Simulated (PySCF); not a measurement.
Gas-phase reaction: 2 In(CH3)3.NH3 + 4 CH → 2 In(CH3)2NH2 + 3 C2H4

Method: PySCF energies plus ideal-gas RRHO corrections (1 bar). † marks an energy on the PBE0/def2-TZVP geometry and frequencies; other levels use their own. Open shells (unrestricted): CH (multiplicity 2); the rest are closed-shell singlets. Spin-orbit splitting is ignored; it lowers the true energy and changes the entropy of CH. In: scalar-relativistic def2 core potential, no spin-orbit coupling. Adducts (In(CH3)3.NH3) have no counterpoise correction, and HF, PBE, BLYP, B3LYP and PBE0 lack dispersion. In(CH3)3.NH3, In(CH3)2NH2: computed as isolated molecules; such fragments, hydroxides, amides, oligomers or adducts are transient or little studied in the gas. Warning, spin contamination: CH (BLYP/def2-TZVP†, M06-2X/def2-TZVP†, PBE/def2-TZVP†, PBE0/def2-SVP†, PBE0/def2-TZVP).

```csv
level,"ΔH°(298 K), kJ"
BLYP/def2-TZVP†,-2080
M06-2X/def2-TZVP†,[?]
PBE/def2-TZVP†,-2166
PBE0/def2-SVP†,-2112
PBE0/def2-TZVP,[?]
```

Task: What belongs in the gaps?

Result: 
- M06-2X/def2-TZVP†, ΔH°(298 K), kJ: -2066
- PBE0/def2-TZVP, ΔH°(298 K), kJ: -2103
